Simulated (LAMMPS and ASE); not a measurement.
Interatomic potentials scored against PBE on 6 thermal frames of O5P2 melt or glass, 70 atoms, from CHGNet MD at 920 K and 0 GPa (started from the melt; by its diffusion the run was neither plainly solid nor liquid).

Reference: DFT, PBE, plane waves, the unnamed code's default PAW set, run with the unnamed code at one k-point, whose own sampling error enters the misses (most for metals); rms force 1.81 eV/Å, static pressure 0.3 GPa, which carries the basis error of a finite cutoff. Potentials ran in LAMMPS and ASE. The frames were drawn by CHGNet 0.3.0, which favours it. The MPtrj networks were trained on PBE and PBE+U, and their training set holds relaxations of crystals, many of these compositions among them. Potentials trained on another functional, or fitted to measurement, also carry the gap between that and the reference.

- SevenNet-l3i5: SevenNet-l3i5, trained on MPtrj
- CHGNet 0.3.0: CHGNet 0.3.0, trained on MPtrj (PBE and PBE+U)
- CHGNet r2SCAN: CHGNet transfer-learned on r2SCAN data
- SevenNet-0: SevenNet-0, trained on MPtrj

```tsv
potential	force RMSE (eV/Å)	RMSE over rms force	force correlation	relative energy RMSE (meV/atom)	static pressure miss (GPa)
SevenNet-l3i5	0.22	0.12	0.99	1.8	-0.6
SevenNet-0	0.22	0.12	0.99	3.3	-0.6
CHGNet 0.3.0	0.27	0.15	0.99	3.9	-0.8
CHGNet r2SCAN	0.59	0.33	0.95	9.3	-4.7
```
